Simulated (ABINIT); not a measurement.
**Several settings converged on TiB2 (P6mm, 3 atoms in the cell)**

```yaml
crystal:
  lattice:
    - [1.50743, -2.61094, 0.00000]
    - [1.50743, 2.61094, 0.00000]
    - [0.00000, 0.00000, 3.21385]
  atoms:
    - { symbol: Ti, position: [0.00000, 0.00000, 0.01556] }
    - { symbol: B, position: [0.33333, 0.66667, 0.50000] }
    - { symbol: B, position: [0.66667, 0.33333, 0.50000] }
```

Base method: PBE, norm-conserving pseudopotentials (PseudoDojo nc-sr-05 PBE standard) (plane waves; ABINIT).

Base settings: pseudos = [Ti.upf, B.upf]; ecut = 42 Ha; occopt = 3; tsmear = 0.1 eV; ngkpt = 5 5 4; nshiftk = 1; shiftk = 0 0 0; potentials = PseudoDojo nc-sr-05 PBE standard; nband = 14; kptopt = 1.

The count of work is k-points × plane waves × bands × iterations; it is no time. Core times come from one kind of shared machine, to one figure; runs under 30 s give none.

**The cutoff for other potential files**

Level: DFT, PBE, plane waves, PAW (JTH v2.0 PBE PAW).

In this ladder: pseudos = [Ti.GGA_PBE-JTH.xml, B.GGA_PBE-JTH.xml]; potentials = JTH v2.0 PBE PAW; pawxcdev = 0. Moved along: pawecutdg.

The second cell is the first with its lattice scaled by 0.98.

The mesh stays at the base's, so the ladder's end is converged at best in this setting alone.

Only quantities that move along the ladder and can be compared are tabulated.

| ecut | free energy less the last step's (meV/atom) | energy of the compressed cell less the first (meV/atom) | pressure (GPa) | count of work / last | core time / last (rough) |
|---|---|---|---|---|---|
| 14 Ha | 10.13 | 43.35 | 5.02 | 0.057 | 0.3 |
| 16 Ha | 8.22 | 43.12 | 4.80 | 0.070 | – |
| 21 Ha | 3.59 | 42.57 | 4.78 | 0.11 | – |
| 26 Ha | 2.44 | 42.54 | 4.83 | 0.16 | 0.3 |
| 30 Ha | 1.55 | 42.53 | 4.81 | 0.18 | 0.4 |
| 36 Ha | 0.78 | 42.52 | 4.86 | 0.29 | 0.3 |
| 45 Ha | 0.33 | 42.53 | 4.87 | 0.43 | 0.6 |
| 60 Ha | 0.00 | 42.54 | 4.88 | 1.0 | 1 |

Coarsest ecut that holds the energy of the compressed cell less the first within 0.2 meV/atom of the last step, with all finer ones: 21 Ha, at 0.11 of the last step's count of work; the step before is off by 0.59 meV/atom.

Coarsest ecut that holds the pressure within 0.05 GPa of the last step, with all finer ones: 36 Ha, at 0.29 of the last step's count of work and about 0.3 of the last step's time; the step before is off by 0.08 GPa.

Coarsest ecut that holds the free energy within 5 meV/atom of the last step, with all finer ones: 21 Ha, at 0.11 of the last step's count of work; the step before is off by 8.2 meV/atom.

The energy difference between the two cells stays within 1 meV/atom of the last step's from 14 Ha on, the total only from 36 Ha on: much of the error is common to both cells and cancels.

**The relaxed cell against the cutoff**

On TiB2 (P6/mmm, 3 atoms in the cell): atoms on their sites.

In this ladder: ionmov = 2; ntime = 40; tolmxf = 5e-05 Ha/bohr; optcell = 2; dilatmx = 1.08; ecutsm = 0.5 Ha.

The mesh stays at the base's, so the ladder's end is converged at best in this setting alone.

Only quantities that move along the ladder and can be compared are tabulated.

| ecut | relaxed volume (Å³/atom) | relaxation steps | core time / last (rough) |
|---|---|---|---|
| 21 Ha | 8.425 | 7 | 0.2 |
| 25 Ha | 8.652 | 8 | 0.2 |
| 29 Ha | 8.521 | 5 | 0.1 |
| 36 Ha | 8.556 | 5 | 0.2 |
| 42 Ha | 8.556 | 5 | 0.3 |
| 50 Ha | 8.556 | 5 | 0.3 |
| 63 Ha | 8.556 | 5 | 0.5 |
| 84 Ha | 8.556 | 5 | 1 |

Coarsest ecut that holds the relaxed volume within 0.017 Å³/atom of the last step, with all finer ones: 36 Ha, at about 0.2 of the last step's time; the step before is off by 0.035 Å³/atom.

At the lowest cutoff the cell relaxes to a volume 1.5 % smaller than at the highest.

On the base run: the starting cell has typed, rounded lattice constants, without a prior relaxation at this level. Its lattice was rescaled by up to half a per cent. One atom was moved a little off its site on purpose. Spin polarisation is off. Without a gap this mesh is coarse (it stands for a supercell whose shortest vector is 13 Å).
